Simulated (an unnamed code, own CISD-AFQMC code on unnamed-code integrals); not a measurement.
H2B, SMILES `[BH2-]` (near-degenerate triplet) (charge -1, multiplicity 3). This triplet lies within 0.05 eV of the relaxed singlet at the level composite: frozen-core CCSD(T) with HF/aug-cc-pV5Z and the correlation energy extrapolated as X^-3 from aug-cc-pVQZ and aug-cc-pV5Z, plus phaseless AFQMC minus CCSD(T) in aug-cc-pVTZ // PBE0-D3(BJ)/def2-TZVPD (unnamed code).

Z-matrix (Å, degrees):
```
B
H 1 1.2091
H 1 1.2091 2 128.94
```
Charge -1, spin multiplicity 3.

Frozen-core energies in aug-cc-pVDZ from the unnamed code at a geometry from PBE0-D3(BJ)/def2-TZVPD; the HF reference has <S^2> = 2.01 and the T1 diagnostic is 0.018.

```tsv
level	energy (Ha)
HF	-25.73870
MP2	-25.82667
CCSD	-25.84767
CCSD(T)	-25.85049
```

Q: Estimate the energies of CCSDT, phaseless AFQMC, CISD trial (own CISD-AFQMC code on the unnamed code integrals; ±0.11 mHa) and CCSDT(Q), and give each level's difference from CCSDT(Q).

A: 
| level | energy (Ha) | difference from CCSDT(Q) (mHa) |
|---|---|---|
| MP2 | -25.82667 | 24.64 |
| CCSD | -25.84767 | 3.64 |
| CCSD(T) | -25.85049 | 0.81 |
| CCSDT | -25.85120 | 0.11 |
| phaseless AFQMC, CISD trial (own CISD-AFQMC code on the unnamed code integrals; ±0.11 mHa) | -25.85102 | 0.28 |
| CCSDT(Q) | -25.85131 | 0.00 |
